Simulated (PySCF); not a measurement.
Gas-phase reaction: Al + 2 Cl ⇌ AlCl2

Method: PySCF energies plus ideal-gas RRHO corrections (1 bar). The comparison is the NASA 1993 polynomial table, which mixes measured and estimated data. After a fit of one offset per element over all species, the range-separated, M06-2X, PBE0/def2-QZVP and CCSD(T)/def2-TZVPP enthalpies, where run, lie to one side of the table for AlCl2 (+44 kJ/mol): a fault of the table's entry, another state or a shared error of the levels is possible; this was not checked at source. † marks an energy on the PBE0/def2-TZVP geometry and frequencies; other levels use their own. CCSD(T) freezes the core. 6-31G* has spherical d functions here. Open shells (unrestricted): Al (multiplicity 2, electronic degeneracy 6), Cl (multiplicity 2, electronic degeneracy 6), AlCl2 (multiplicity 2). Spin-orbit splitting is ignored; it lowers the true energy and changes the entropy of Al, Cl. B3LYP is the form with VWN-RPA correlation. For this reaction the table lies outside the span of B3LYP, CCSD(T), M06-2X, MP2, PBE0, r2SCAN, ωB97M-V, ωB97X-V in their largest bases here; which side is off was not settled. CCSD(T) isn't extrapolated to the basis-set limit; its ΔH°(298 K) is -733.2 kJ in def2-SVP and -773.3 kJ in def2-TZVPP. The harmonic model lacks anharmonicity and excited electronic states, which grow with temperature; levels with a mode under 35 cm⁻¹ are left out. The table's entry may be an old estimate for AlCl2 (not checked at source).

ΔH° and ΔS° at 298 K: table -853 kJ, -206 J/K; B3LYP/6-31G* -751 kJ, -211 J/K; BLYP/def2-TZVP† -763 kJ, -211 J/K; CCSD(T)/def2-SVP† -733 kJ, -211 J/K; HF/6-31G* -618 kJ, -213 J/K; PBE/def2-SVP -813 kJ, -211 J/K.

Task: With the heat capacities included, give log10 K at 600, 800, 1000, 1200, 1400 K for each.

Result: 
```csv
T (K),table,B3LYP/6-31G*,BLYP/def2-TZVP†,CCSD(T)/def2-SVP†,HF/6-31G*,PBE/def2-SVP
600,63.4,54.3,55.3,52.7,42.6,59.7
800,44.7,37.9,38.6,36.7,29.1,41.9
1000,33.5,28.0,28.6,27.0,20.9,31.2
1200,26.0,21.4,21.9,20.6,15.5,24.1
1400,20.7,16.7,17.1,16.0,11.6,19.0
```
Ten kJ in ΔG° is worth 0.87 decades in K at 600 K and 0.37 at 1400 K. Holding ΔH° and ΔS° at their 298 K values would give 21.1 (table), 17.0 (B3LYP/6-31G*), 17.4 (BLYP/def2-TZVP†) at 1400 K.
